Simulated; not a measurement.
This concerns the energy of one form of SnWO4 over another. The value is E(A) − E(B), in meV per atom.

A: SnWO4 (P2₁3), 24 atoms in the cell; this is a cell whose start was taken from, or built on, an entry of a structure database, and that this text hasn't matched to a measured one; spin state with PBE: run without spin, k-point mesh 5×5×5 on the run's own vectors.
```
CELL_PARAMETERS angstrom
      7.64397     0.00000     0.00000
      0.00000     7.64397     0.00000
      0.00000     0.00000     7.64397
ATOMIC_POSITIONS crystal
  Sn 0.82348 0.82348 0.82348
  Sn 0.67652 0.17652 0.32348
  Sn 0.32348 0.67652 0.17652
  Sn 0.17652 0.32348 0.67652
  W  0.16865 0.16865 0.16865
  W  0.33135 0.83135 0.66865
  W  0.66865 0.33135 0.83135
  W  0.83135 0.66865 0.33135
  O  0.64754 0.22963 0.04223
  O  0.85246 0.77037 0.54223
  O  0.14754 0.27037 0.95777
  O  0.35246 0.72963 0.45777
  O  0.04223 0.64754 0.22963
  O  0.54223 0.85246 0.77037
  O  0.95777 0.14754 0.27037
  O  0.45777 0.35246 0.72963
  O  0.22963 0.04223 0.64754
  O  0.77037 0.54223 0.85246
  O  0.27037 0.95777 0.14754
  O  0.72963 0.45777 0.35246
  O  0.30223 0.30223 0.30223
  O  0.19777 0.69777 0.80223
  O  0.80223 0.19777 0.69777
  O  0.69777 0.80223 0.19777
```

B: SnWO4 (Pnna), 24 atoms in the cell; spin state with PBE: run without spin, k-point mesh 7×6×3 on the run's own vectors.
```
CELL_PARAMETERS angstrom
      0.00000     0.00000     5.09412
      5.72830     0.00000     0.00000
      0.00000    11.82362     0.00000
ATOMIC_POSITIONS crystal
  Sn 0.21037 0.25000 0.50000
  Sn 0.78963 0.75000 0.50000
  Sn 0.28963 0.25000 0.00000
  Sn 0.71037 0.75000 0.00000
  W  0.25000 0.66270 0.75000
  W  0.75000 0.33730 0.25000
  W  0.25000 0.83730 0.25000
  W  0.75000 0.16270 0.75000
  O  0.10519 0.59523 0.60547
  O  0.89481 0.40477 0.39453
  O  0.10519 0.90477 0.39453
  O  0.89481 0.09523 0.60547
  O  0.39481 0.59523 0.89453
  O  0.60519 0.40477 0.10547
  O  0.39481 0.90477 0.10547
  O  0.60519 0.09523 0.89453
  O  0.99737 0.36652 0.79596
  O  0.00263 0.63348 0.20404
  O  0.99737 0.13348 0.20404
  O  0.00263 0.86652 0.79596
  O  0.50263 0.36652 0.70404
  O  0.49737 0.63348 0.29596
  O  0.50263 0.13348 0.29596
  O  0.49737 0.86652 0.70404
```

Plane-wave PAW calculations with the program, its PAW set soft_1, cutoff 420 eV, 500 eV for r2SCAN. The structures are at rest with PBE; other levels are single points on them. HSE06 runs on coarser k-point meshes, mended by the PBE difference between the two meshes. Neutral cells; Fermi-Dirac smearing of at most 0.05 eV in the solids, energies taken to zero width. The lattices are those relaxed with PBE, so at other levels the solids can be strained, which adds to the spread. Larger cells are relaxed from a start prepared with the learned potential CHGNet, on a coarser mesh till forces fall under 0.03 eV/Å, which some starts already meet. A dispersion term (D3(BJ), or D4 for r2SCAN) was computed beside these levels and is taken off wherever the name lacks it. Space groups of crystals are read within 0.01 Å. Nuclei at rest; no vibrational terms. Cells are local rest points, mostly with their start's symmetry. Spin-orbit coupling is left out. The d electrons get no Hubbard U.

Levels: PBE, PBE+D3(BJ), LDA, r2SCAN, r2SCAN+D4, HSE06.

**Question.** Say for each level which of the two is the more stable.

**Answer.** SnWO4 (P2₁3) (A): PBE (-17), HSE06 (-12); SnWO4 (Pnna) (B): PBE+D3(BJ) (5), LDA (108), r2SCAN (32), r2SCAN+D4 (44) (values in meV/atom; within 4 meV/atom of zero counts as too close to call). The levels shown span 125 meV/atom, from PBE (-17) to LDA (108). They disagree on the sign.
